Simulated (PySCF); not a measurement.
MgFI, SMILES [F][Mg][I]. Coordinates come from a PBE0-D3(BJ)/def2-TZVP optimisation. The def2 effective core potentials stand for the cores of I; spin–orbit coupling is left out.

Computed with PBE0-D3(BJ)/def2-TZVP in PySCF.

Harmonic wavenumbers (cm⁻¹): 121, 121, 267, 767. Rotational constants (GHz): 1.323 (linear); symmetry number 1.

Problem. Work out the zero-point energy and the ideal-gas rigid-rotor harmonic-oscillator thermochemistry at 298.15 K and 1 atm.

Solution. ZPE = ½ Σ hcν = ½ × 1276 cm⁻¹ = 1.82 kcal/mol. H − E(el) = 5.12 kcal/mol. Entropy in cal/(mol K): translation 41.30, rotation 18.79, vibration 8.01, total 68.10. G − E(el) = -15.19 kcal/mol. Cp = 13.26 cal/(mol K). Modes under 150 cm⁻¹ make the vibrational entropy uncertain.
